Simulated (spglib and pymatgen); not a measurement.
## TaNi$_{2}$: one structure

A powder of TaNi2 is tetragonal.

Simulated powder pattern, Cu Kα, λ = 1.54184 Å (kinematic, ideal powder, no thermal factors, no anomalous dispersion; the 18 strongest lines at most, above 1 %, up to 2θ = 90°):

```tsv
2θ (°)	I/Imax (%)
22.73	20
30.62	39
40.54	68
45.15	100
46.41	3.4
46.97	13
58.67	23
63.29	5.7
63.75	5.7
66.75	5.0
67.63	9.6
72.47	6.0
76.98	40
77.91	3.3
86.49	15
87.71	7.3
```

**Question.** What lattice and cell parameters give these lines?

**Answer.** Centring I, a = 3.1472 Å, b = 3.1472 Å, c = 7.8255 Å, α = 90.00°, β = 90.00°, γ = 90.00°. Lines: 22.73° (002), 30.62° (101), 40.54° (110), 45.15° (103), 46.41° (004), 46.97° (112), 58.67° (200), 63.29° (114), 63.75° (202), 66.75° (105), 67.63° (211), 72.47° (006), 76.98° (213), 77.91° (204), 86.49° (116), 87.71° (220). The structure behind the pattern has space group I4/mmm (No. 139); the lines alone need not fix it.

Coordinates from mp-1157 of the Materials Project (computed, not measured). Worked out with spglib and pymatgen to 0.01 Å.
